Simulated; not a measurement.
Input and output of a relaxation of the atoms for LiYb2Cl5 (P1, 16 atoms in the cell).

Computed with PBEsol, default PAW files made with PBE (plane waves).

The change in words: atoms moved at random; scf.convergence.dr2_threshold: default (1e-07 eV) → 0.001 eV; relax: default → atoms; relax.f_tol: default → 0.03 eV/Å. Reference geometry:
```yaml
crystal:
  lattice:
    - [7.57430, -3.24028, 0.00000]
    - [7.57430, 3.24028, 0.00000]
    - [-0.67072, 0.00000, 7.03614]
  atoms:
    - { symbol: Li, position: [0.50000, 0.00000, 0.00000] }
    - { symbol: Li, position: [0.00000, 0.50000, 0.50000] }
    - { symbol: Yb, position: [0.66915, 0.12479, 0.43077] }
    - { symbol: Yb, position: [0.33085, 0.87521, 0.56923] }
    - { symbol: Yb, position: [0.87521, 0.33085, 0.06923] }
    - { symbol: Yb, position: [0.12479, 0.66915, 0.93077] }
    - { symbol: Cl, position: [0.29183, 0.52697, 0.57653] }
    - { symbol: Cl, position: [0.70817, 0.47303, 0.42347] }
    - { symbol: Cl, position: [0.47303, 0.70817, 0.92347] }
    - { symbol: Cl, position: [0.52697, 0.29183, 0.07653] }
    - { symbol: Cl, position: [0.93567, 0.06433, 0.75000] }
    - { symbol: Cl, position: [0.06433, 0.93567, 0.25000] }
    - { symbol: Cl, position: [0.70809, 0.85443, 0.68232] }
    - { symbol: Cl, position: [0.29191, 0.14557, 0.31768] }
    - { symbol: Cl, position: [0.14557, 0.29191, 0.81768] }
    - { symbol: Cl, position: [0.85443, 0.70809, 0.18232] }
```

Reference input (self-consistent single point, DFT, PBEsol, plane waves, default PAW files made with PBE): kpoints.mp_grid.grid = 5 5 4; hamiltonian.xc = pbesol; hamiltonian.pseudopotentials = {kind: paw} (the program's default PAW files); scf.occupations.method = fermi_dirac; scf.occupations.width = 0.0037 Ry. This run's input differs from it in these lines:

Input for the program:
```diff
@@ -7,18 +7,18 @@
   atoms:
-    - { symbol: Li, position_ang: [3.787148, -1.620138, 0.000000] }
-    - { symbol: Li, position_ang: [3.451786, 1.620138, 3.518069] }
-    - { symbol: Yb, position_ang: [5.724610, -1.763877, 3.030957] }
-    - { symbol: Yb, position_ang: [8.753260, 1.763877, 4.005180] }
-    - { symbol: Yb, position_ang: [9.088622, -1.763877, 0.487112] }
-    - { symbol: Yb, position_ang: [5.389248, 1.763877, 6.549025] }
-    - { symbol: Cl, position_ang: [5.815142, 0.761918, 4.056544] }
-    - { symbol: Cl, position_ang: [8.662728, -0.761918, 2.979593] }
-    - { symbol: Cl, position_ang: [8.327366, 0.761918, 6.497661] }
-    - { symbol: Cl, position_ang: [6.150504, -0.761918, 0.538476] }
-    - { symbol: Cl, position_ang: [7.071254, -2.823382, 5.277103] }
-    - { symbol: Cl, position_ang: [7.406616, 2.823382, 1.759034] }
-    - { symbol: Cl, position_ang: [11.377342, 0.474182, 4.800897] }
-    - { symbol: Cl, position_ang: [3.100528, -0.474182, 2.235240] }
-    - { symbol: Cl, position_ang: [2.765166, 0.474182, 5.753309] }
-    - { symbol: Cl, position_ang: [11.712704, -0.474182, 1.282828] }
+    - { symbol: Li, position_ang: [3.792956, -1.596536, -0.031205] }
+    - { symbol: Li, position_ang: [3.412837, 1.603894, 3.524049] }
+    - { symbol: Yb, position_ang: [5.702021, -1.773458, 2.998161] }
+    - { symbol: Yb, position_ang: [8.740409, 1.766349, 4.012463] }
+    - { symbol: Yb, position_ang: [9.088142, -1.770296, 0.528308] }
+    - { symbol: Yb, position_ang: [5.398035, 1.786727, 6.537570] }
+    - { symbol: Cl, position_ang: [5.856159, 0.752914, 4.032051] }
+    - { symbol: Cl, position_ang: [8.669198, -0.779205, 3.004923] }
+    - { symbol: Cl, position_ang: [8.320031, 0.727597, 6.539646] }
+    - { symbol: Cl, position_ang: [6.188488, -0.747331, 0.556523] }
+    - { symbol: Cl, position_ang: [7.050646, -2.824319, 5.268505] }
+    - { symbol: Cl, position_ang: [7.430391, 2.861909, 1.741008] }
+    - { symbol: Cl, position_ang: [11.396861, 0.489683, 4.804471] }
+    - { symbol: Cl, position_ang: [3.060343, -0.470401, 2.229710] }
+    - { symbol: Cl, position_ang: [2.746766, 0.468868, 5.778836] }
+    - { symbol: Cl, position_ang: [11.730742, -0.496384, 1.246008] }
 kpoints:
@@ -30,2 +30,5 @@
   occupations: { method: fermi_dirac, width: 0.0037 Ry }
+  convergence: { dr2_threshold: 1.0e-03 eV }
+relax:
+  f_tol: 0.03
 output:
```

The program printed (abridged):

```
   [... SCF lines of the steps left out ...]
relax step   1: F+E_penalty+E_count = -65754.43601125 eV  Δ(F+E_penalty+E_count) = +0.000e0 eV  max|allowed force component| = 2.004e-1 eV/Å  Δτ_max = 0.0000 Å  (6 SCF iters, accepted)
relax step   2: F+E_penalty+E_count = -65754.42758673 eV  Δ(F+E_penalty+E_count) = +8.425e-3 eV  max|allowed force component| = 2.605e-1 eV/Å  Δτ_max = 0.1161 Å  (6 SCF iters, rejected (line search))
relax step   3: F+E_penalty+E_count = -65754.46948371 eV  Δ(F+E_penalty+E_count) = -3.347e-2 eV  max|allowed force component| = 1.153e-1 eV/Å  Δτ_max = 0.0581 Å  (6 SCF iters, accepted)
relax step   4: F+E_penalty+E_count = -65754.47829678 eV  Δ(F+E_penalty+E_count) = -8.813e-3 eV  max|allowed force component| = 1.284e-2 eV/Å  Δτ_max = 0.0479 Å  (6 SCF iters, accepted)
solved again in the potential of the output density, not every published eigenvalue holds within its bar: 1479 eigenvalues moved, the lowest at band 0 …
Free energy (F): -65754.478297 eV
Internal energy: -65754.478275 eV  (E = F + TS)
E sigma→0 (E₀):  -65754.478286 eV
Entropy (-TS):   -0.000022 eV (-0.001 meV/atom)
Fermi energy:    10.105405 eV
--- Forces (eV/Å), atoms counted from 1 ---
  atom   1  Li    -0.00512664    -0.00381770    -0.00242667
  atom   2  Li     0.00490347     0.00316332     0.00052418
  atom   3  Yb    -0.00404937     0.00348697     0.00954397
  atom   4  Yb     0.01260965    -0.00812590    -0.01107144
  atom   5  Yb     0.00196982     0.00745766    -0.01282785
   [... lines left out ...]
    - { symbol: Cl, position: [0.7087158384159642, 0.8533430620249931, 0.682230397841074] }
    - { symbol: Cl, position: [0.29158669173735446, 0.14634499532821116, 0.317943226951213] }
    - { symbol: Cl, position: [0.14664698543631258, 0.29142184826993567, 0.8178686447708147] }
    - { symbol: Cl, position: [0.8535905617896269, 0.7084354520226623, 0.18208247719958928] }
```

The run converged.  The full log also holds: “iter 5 did not close the SCF: its close was put off for the readings that it lacked (scf_convergence_deferred on its scf_iter line)”.

Summary of the result:
| Property | Value |
|---|---|
| Free energy E − TS (on the zero of these files) | -65754.4783 eV |
| Gap on the k-point mesh | 1.05 eV |
| Pressure | -1.11 GPa |
| Largest force (vector length) | 0.019 eV/Å |
| Relaxation steps | 4 |

The starting cell comes from a database of computed structures (which also holds hypothetical and non-ambient phases and stackings), without a prior relaxation at this level. Its lattice was rescaled by a random factor within 2.5 % of one. For this run, on top of that: atoms moved at random. Spin-orbit coupling is off. The f electrons are in the valence without U or exact exchange, which can misplace them near the Fermi level. Spin-orbit terms, which matter for f shells, are left out. The program's pressure includes its estimate of the finite-basis (Pulay) stress.

Cost on one core of a shared machine: roughly 20 min.
